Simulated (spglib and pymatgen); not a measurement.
Space group Pnma (No. 62); a = 6.8438 Å, b = 3.9495 Å, c = 7.6735 Å, α = 90.00°, β = 90.00°, γ = 90.00°

| atom | site | symmetry | x | y | z |
|---|---|---|---|---|---|
| Tm | 4c | .m. | 0.0328 | 0.2500 | 0.6879 |
| P | 4c | .m. | 0.2464 | 0.2500 | 0.3766 |
| Pd | 4c | .m. | 0.1483 | 0.2500 | 0.0614 |

### Question
Do the factor-group analysis of the Γ-point phonons.

### Answer
Point group mmm, 12 atoms in the primitive cell, 36 modes. Γ = 6Ag + 3B1g + 6B2g + 3B3g + 3Au + 6B1u + 3B2u + 6B3u. Acoustic: B1u + B2u + B3u. IR active: 5B1u + 2B2u + 5B3u. Raman active: 6Ag + 3B1g + 6B2g + 3B3g. Silent: 3Au. (Labels as in phonopy's character tables, standard setting.)

Coordinates from mp-1207674 of the Materials Project (computed, not measured). (spglib and pymatgen; tolerance 0.01 Å.)
